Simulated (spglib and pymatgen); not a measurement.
Simulated powder pattern, Co Kα, λ = 1.79026 Å (kinematic, ideal powder, no thermal factors, no anomalous dispersion; the 14 strongest lines at most, above 1 %, up to 2θ = 90°):

```tsv
2θ (°)	I/Imax (%)
12.33	32
18.66	40
22.02	17
25.67	40
25.74	44
28.42	20
32.15	50
32.69	100
32.87	92
34.78	60
35.63	41
46.19	24
50.64	33
60.93	18
```

To which candidate does the pattern belong?
(A) Mg6VH16, Fm-3m (No. 225), a = b = c = 9.3936 Å, α = β = γ = 90.00°
(B) Ba2Mg3F10, C2/m (No. 12), a = 18.5041 Å, b = 5.9403 Å, c = 7.7946 Å, α = γ = 90.00°, β = 112.09°
(C) Ba2Mg3H10, C2/m (No. 12), a = 17.9710 Å, b = 5.8521 Å, c = 7.8637 Å, α = γ = 90.00°, β = 111.96°
(D) Ba2H6Pt, Cmce (No. 64), a = 14.5929 Å, b = 6.0235 Å, c = 6.0225 Å, α = β = γ = 90.00°

C, Ba2Mg3H10, C2/m (No. 12), a = 17.9710 Å, b = 5.8521 Å, c = 7.8637 Å, α = γ = 90.00°, β = 111.96°

Other candidates: Ba2Mg3F10, DFT-relaxed, Materials Project mp-541162; Ba2H6Pt, DFT-relaxed, Materials Project mp-643253; Mg6VH16, DFT-relaxed, Materials Project mp-1191096.

Coordinates from mp-733604 of the Materials Project (computed, not measured). Analysis: spglib and pymatgen, 0.01 Å.
